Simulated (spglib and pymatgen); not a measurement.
# ErB₂Rh₃ in P6/mmm

Space group P6/mmm (No. 191); a = 5.349 Å, b = 5.349 Å, c = 3.143 Å, α = 90.00°, β = 90.00°, γ = 120.00°

| atom | site | symmetry | x | y | z |
|---|---|---|---|---|---|
| Er | 1a | 6/mmm | 0.0000 | 0.0000 | 0.0000 |
| B | 2c | -6m2 | 0.3333 | 0.6667 | 0.0000 |
| Rh | 3g | mmm | 0.5000 | 0.5000 | 0.5000 |

The cell is strained by -2 % along [110]; perpendicular directions and fractional coordinates are kept.

### Question
What space group results, and how do the sites split?

### Answer
Orthorhombic, point group mmm (order 8, from 24), Pearson symbol oS12. (No energy is implied.) Sites in one of the equivalent settings:

Space group Cmmm (No. 65); a = 5.242 Å, b = 9.264 Å, c = 3.143 Å, α = β = γ = 90.00°

```
atom  site  symmetry       x       y       z
----  ----  --------  ------  ------  ------
Er      2a       mmm  0.0000  0.0000  0.0000
B       4i       m2m  0.0000  0.3333  0.0000
Rh      4f     ..2/m  0.2500  0.2500  0.5000
Rh      2c       mmm  0.0000  0.5000  0.5000
```

Coordinates from mp-5678 of the Materials Project (computed, not measured). Worked out with spglib and pymatgen to 0.01 Å.
